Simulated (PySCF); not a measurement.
Stepwise substitution at one centre (Ge Br-OCH3). Gas-phase values, no solvent. One relaxed conformer stands for each flexible species; it need not be the lowest. Strings in code marks are SMILES.

These are PBE0-D3(BJ)/def2-TZVP // PBE0-D3(BJ)/def2-SVP run with PySCF values and carry that method's errors. All candidates: neutral, multiplicity 1. Delta-SCF ions had no search for a lower state. Excitations are Tamm–Dancoff values on a coarser integration grid. The basis has no diffuse functions, so Rydberg states are missing or too high.

```json
{
 "vertical ionisation energy (Delta-SCF)": "10.37 eV",
 "HOMO–LUMO gap": "6.37 eV",
 "T1 excitation (TDA)": "4.67 eV"
}
```

Question: Name which member has these values.
A) `C[O][Ge]([Br])([O]C)[O]C`
B) `C[O][Ge]([O]C)([O]C)[O]C`
C) `C[O][Ge]([Br])([Br])[O]C` (C–O–Ge–Br torsion -179°, Br–Ge–O–C torsion 63°)
D) `C[O][Ge]([Br])([Br])[Br]` (C–O–Ge–Br torsion 60°)

Answer: D, `C[O][Ge]([Br])([Br])[Br]` (C–O–Ge–Br torsion 60°). The others give `C[O][Ge]([O]C)([O]C)[O]C`: 9.73 eV, 8.32 eV, 6.44 eV; `C[O][Ge]([Br])([Br])[O]C` (C–O–Ge–Br torsion -179°, Br–Ge–O–C torsion 63°): 10.20 eV, 7.00 eV, 5.21 eV; `C[O][Ge]([Br])([O]C)[O]C`: 10.06 eV, 7.79 eV, 5.94 eV
